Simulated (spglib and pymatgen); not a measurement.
```cif
data_C2B4Rh4Y2
_chemical_formula_sum 'Y2 B4 Rh4 C2'
_space_group_name_H-M_alt 'I4/mmm'
_space_group_IT_number 139
_space_group_name_Hall '-I 4 2'
_cell_length_a 3.80663
_cell_length_b 3.80663
_cell_length_c 10.34799
_cell_angle_alpha 90.000
_cell_angle_beta 90.000
_cell_angle_gamma 90.000
loop_
_atom_site_label
_atom_site_type_symbol
_atom_site_symmetry_multiplicity
_atom_site_Wyckoff_symbol
_atom_site_fract_x
_atom_site_fract_y
_atom_site_fract_z
_atom_site_occupancy
Y1 Y 2 a 0.00000 0.00000 0.00000 1
B1 B 4 e 0.00000 0.00000 0.35537 1
Rh1 Rh 4 d 0.00000 0.50000 0.25000 1
C1 C 2 b 0.00000 0.00000 0.50000 1
```

What layers does a cut along (110) meet, and what is the surface unit cell?

Surface mesh 5.383 Å × 5.832 Å, angle 117.5°, area 27.85 Å². The stacking repeats (up to a lateral shift) every 2.692 Å. Layers (atoms within 0.1 Å grouped), per mesh:

```
layer  height (Å)   atoms  gap to next (Å)
-----  ----------  ------  ---------------
1            0.00     Rh2             1.35
2            1.35  B2 C Y             1.35
```

Coordinates from mp-12737 of the Materials Project (computed, not measured). By spglib and pymatgen, symprec 0.01 Å.
